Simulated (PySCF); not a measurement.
Gas-phase reaction: SnHF₃ + SnH₃F = 2 SnF₂ + 2 H₂

Method: PySCF energies plus ideal-gas RRHO corrections (1 bar). † marks an energy on the PBE0/def2-TZVP geometry and frequencies; other levels use their own. MP2 and CCSD(T) freeze the core. All species are closed-shell singlets. B3LYP is the form with VWN-RPA correlation. Sn: scalar-relativistic def2 core potential, no spin-orbit coupling. SnHF₃, SnH₃F: computed as isolated molecules; such fragments, hydroxides, amides, oligomers or adducts are transient or little studied in the gas. MP2 isn't extrapolated to the basis-set limit; its ΔH°(298 K) is -51.2 kJ in def2-SVP and -105.1 kJ in def2-TZVPP. CCSD(T) isn't extrapolated to the basis-set limit; its ΔH°(298 K) is -62.4 kJ in def2-SVP and -78.2 kJ in def2-TZVPP. The harmonic model lacks anharmonicity and excited electronic states, which grow with temperature; levels with a mode under 35 cm⁻¹ are left out.

```
level               ΔE electronic, kJ  ΔH°(298 K), kJ  ΔS°(298 K), J/K  ΔG°(2000 K), kJ
------------------  -----------------  --------------  ---------------  ---------------
B3LYP/def2-TZVP†                 -138            -147              248             -634
CCSD(T)/def2-SVP†                 -53             -62              248             -550
HF/def2-TZVP†                     -46             -55              248             -543
M06-2X/def2-TZVP†                 -82             -91              248             -578
MP2/def2-SVP†                     -42             -51              248             -539
MP2/def2-TZVPP†                   -96            -105              248             -592
PBE/def2-SVP                     -107            -114              247             -597
PBE0/def2-SVP†                    -69             -78              248             -566
ωB97M-V/def2-TZVP†                -85             -94              248             -581
```
ΔH° is lowest at B3LYP/def2-TZVP† and highest at MP2/def2-SVP†. No reference value is set beside these.
